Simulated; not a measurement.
Job for the program: U-B97M-V/def2-TZVPP on LiB+, 2S+1 = 2, a spin state set in the input, which need not be the lowest, a point of a bond scan (R = 2.458 Å). Charge +1.

Input for the program:
```yaml
crystal:
  periodic: [false, false, false]
  atoms:
    - {symbol: Li, position_ang: [0.00000000, 0.00000000, 0.00000000]}
    - {symbol: B, position_ang: [0.00000000, 0.00000000, 2.45835900]}
basis:
  gaussian:
    orbitals: def2-TZVPP
    pivot_positions_ang: [[0.00000000, 0.00000000, 0.00000000], [0.00000000, 0.00000000, 2.45835900]]
hamiltonian:
  xc: {name: B97M-V}
total_charge: 1
magnetization: {spin_polarized: true, initial_magnetization: 1}
output: {forces: true, orbitals: {seedname: ./end}}
```

What total energy does the run end on?

-32.0068 hartree.
